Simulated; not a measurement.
Unnamed-code run on Os (Im-3m, 1 atom in the cell): self-consistent single point.

Method of the run: PBE (plane waves, PAW; the unnamed code).

```
Os
1.0
   -1.52063     1.52063     1.52063
    1.52063    -1.52063     1.52063
    1.52063     1.52063    -1.52063
Os
1
Direct
  0.00000   0.00000   0.00000
```

Reference input (self-consistent single point, DFT, PBE, plane waves, default PAW files): kpoints.mp_grid.grid = 10 10 10; kpoints.mp_grid.shift = 0.5 0.5 0.5; hamiltonian.xc = pbe; hamiltonian.pseudopotentials = {kind: paw} (the program's default PAW files); scf.occupations.method = cold; scf.occupations.width = 0.05 eV. This run's input differs from it in these lines:

```diff
@@ -18,4 +18,4 @@
   occupations:
-    method: cold
-    width: 0.05
+    method: fermi_dirac
+    width: 0.2
 output:
```

The program printed (abridged):

```
SCF iter   1: F=—  HF=-11383.702742 eV  |F-HF|=—  |Δ(HF+E_count)|=         —  Δρ=8.97e-3  dr2=3.19e-3  ethr=1.77e-3  ⟨swp⟩=5.0  Hψ=2652  notcnv=0
all-band conjugate gradients solve this SCF's bands
preconditioner: auto → none
SCF iter   2: F=—  HF=-11383.702212 eV  |F-HF|=—  |Δ(HF+E_count)|=   5.30e-4  Δρ=4.26e-3  dr2=4.96e-4  ethr=1.99e-5  ⟨swp⟩=1.8  Hψ=1008  notcnv=0
SCF iter   3: F=—  HF=-11383.702400 eV  |F-HF|=—  |Δ(HF+E_count)|=   1.88e-4  Δρ=8.55e-4  dr2=2.24e-5  ethr=3.10e-6  ⟨swp⟩=1.0  Hψ=528  notcnv=0
SCF iter   4: F=—  HF=-11383.702410 eV  |F-HF|=—  |Δ(HF+E_count)|=   9.61e-6  Δρ=6.68e-5  dr2=1.82e-7  ethr=1.40e-7  ⟨swp⟩=2.7  Hψ=805  notcnv=0
iter 5 did not close the SCF: its close was put off for the readings that it lacked (scf_convergence_deferred on its scf_iter line)
SCF iter   5: F=-11383.702410 eV  HF=-11383.702410 eV  |F-HF|=5.88e-9  |Δ(HF+E_count)|=   1.66e-7  Δρ=8.38e-6  dr2=8.20e-9  ethr=1.14e-9  ⟨swp⟩=2.3  Hψ=812  notcnv=0
SCF iter   6: F=-11383.702410 eV  HF=-11383.702410 eV  |F-HF|=5.64e-11  |Δ(HF+E_count)|=   2.84e-9  Δρ=1.46e-6  dr2=1.14e-10  ethr=5.13e-11  ⟨swp⟩=2.0  Hψ=1625  notcnv=0
SCF 1 converged in 6 iterations: F = -11383.702410 eV  dr2 = 1.14e-10
Free energy (F): -11383.702410 eV
Internal energy: -11383.521293 eV  (E = F + TS)
E sigma→0 (E₀):  -11383.611852 eV
Entropy (-TS):   -0.181117 eV (-181.117 meV/atom)
Fermi energy:    26.158394 eV
--- Forces (eV/Å), atoms counted from 1 ---
  atom   1  Os     0.00000000    -0.00000000    -0.00000000
--- Stress (GPa, compression-positive) ---
       21.086121       0.000000      -0.000000
       -0.000000      21.086121       0.000000
        0.000000      -0.000000      21.086121
  P = ⅓ Tr σ = 21.0861 GPa (210.861 kbar)
  The stress holds the Pulay correction. Without it, at fixed plane waves, as pw.x and ABINIT print it: P = 20.9936 GPa
```

The run converged in 6 iterations. Against the reference run the free energy goes down by 92.5 meV/atom and the pressure goes from 19.46 to 21.09 GPa. The full log also holds: “iter 5 did not close the SCF: its close was put off for the readings that it lacked (scf_convergence_deferred on its scf_iter line)”.

The starting cell was generated: these elements placed on a structure prototype, without a prior relaxation; it need not be a known phase or ordering of this composition. Spin polarisation is off. With a pressure of about 21 GPa the cell is away from its equilibrium volume at this level. The unnamed code's pressure includes its estimate of the finite-basis (Pulay) stress.

Keys are those of the unnamed code.
